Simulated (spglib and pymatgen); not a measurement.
**Pr(Sn₂Rh)₂: a form to analyse**

Space group Pnma (No. 62); a = 18.5983 Å, b = 4.5046 Å, c = 7.2189 Å, α = β = γ = 90.00°

| atom | site | symmetry | x | y | z |
|---|---|---|---|---|---|
| Pr | 4c | .m. | 0.1416 | 0.7500 | 0.0008 |
| Sn | 4c | .m. | 0.1815 | 0.2500 | 0.3037 |
| Sn | 4c | .m. | 0.1959 | 0.2500 | 0.7218 |
| Sn | 4c | .m. | 0.0312 | 0.2500 | 0.8678 |
| Sn | 4c | .m. | 0.0667 | 0.7500 | 0.4768 |
| Rh | 4c | .m. | 0.0341 | 0.2500 | 0.2528 |
| Rh | 4c | .m. | 0.2877 | 0.2500 | 0.0160 |

**Question.** List the strongest reflections for Mo Kα radiation (λ = 0.71073 Å).

**Answer.** Simulated powder pattern, Mo Kα, λ = 0.71073 Å (kinematic, ideal powder, no thermal factors, no anomalous dispersion; the 30 strongest lines at most, above 1 %, up to 2θ = 45°):

| 2θ (°) | d (Å) | I/Imax (%) | hkl |
|---|---|---|---|
| 13.17 | 3.100 | 6.8 | (600) |
| 14.32 | 2.851 | 7.6 | (402) |
| 14.66 | 2.785 | 6.5 | (112) |
| 15.15 | 2.696 | 100 | (212) |
| 15.32 | 2.666 | 62 | (511) |
| 16.00 | 2.554 | 21 | (610) |
| 16.39 | 2.493 | 30 | (701) |
| 16.96 | 2.409 | 7.1 | (412) |
| 17.38 | 2.352 | 5.9 | (602) |
| 17.59 | 2.325 | 6.9 | (800) |
| 18.16 | 2.252 | 51 | (020) |
| 18.23 | 2.243 | 14 | (303) |
| 19.40 | 2.109 | 6.6 | (113) |
| 19.63 | 2.085 | 24 | (612) |
| 19.78 | 2.069 | 16 | (213) |
| 19.81 | 2.066 | 6.2 | (810) |
| 22.71 | 1.805 | 7.7 | (004) |
| 22.99 | 1.784 | 5.7 | (703) |
| 24.55 | 1.671 | 20 | (721) |
| 25.84 | 1.589 | 11 | (323) |
| 27.77 | 1.481 | 20 | (913) |
| 28.07 | 1.466 | 16 | (12 1 0) |
| 29.23 | 1.408 | 7.1 | (024) |
| 30.04 | 1.371 | 17 | (232)+(115) |
| 30.13 | 1.367 | 9.0 | (531) |
| 33.12 | 1.247 | 7.6 | (14 0 2) |
| 36.79 | 1.126 | 7.4 | (040)+(14 1 3) |
| 38.03 | 1.091 | 9.6 | (14 2 2) |
| 38.26 | 1.084 | 7.0 | (933) |
| 38.48 | 1.078 | 5.8 | (12 3 0) |

Coordinates from mp-1194179 of the Materials Project (computed, not measured). By spglib and pymatgen, symprec 0.01 Å.
